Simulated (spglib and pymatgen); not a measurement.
**Ti$_{2}$C: a form to analyse**

A powder of Ti₂C is trigonal.

Simulated powder pattern, Cu Kα, λ = 1.54184 Å (kinematic, ideal powder, no thermal factors, no anomalous dispersion; the 18 strongest lines at most, above 1 %, up to 2θ = 90°):

```
2θ (°)  I/Imax (%)
------  ----------
18.43           12
34.17          1.1
35.88          100
37.36           29
42.11           94
56.37          2.6
60.05           29
62.07           25
63.39          1.3
71.97           11
72.90           21
74.74          9.0
76.05           13
79.67          3.5
81.75          1.4
```

**Question.** Index the lines and give the lattice centring and cell parameters.

**Answer.** Centring R, a = b = 3.081 Å, c = 14.441 Å, α = β = 90.00°, γ = 120.00°. Lines: 18.43° (0003), 34.17° (1 0 -1 1), 35.88° (0 1 -1 2), 37.36° (0006), 42.11° (1 0 -1 4), 56.37° (1 0 -1 7), 60.05° (1 1 -2 0), 62.07° (0 1 -1 8), 63.39° (1 1 -2 3), 71.97° (2 0 -2 2), 72.90° (1 1 -2 6), 74.74° (1 0 -1 10), 76.05° (0 2 -2 4), 79.67° (0 0 0 12), 81.75° (0 1 -1 11). The structure behind the pattern has space group R-3m, hexagonal axes (No. 166); the lines alone need not fix it.

Coordinates from mp-1217106 of the Materials Project (computed, not measured). Worked out with spglib and pymatgen to 0.01 Å.
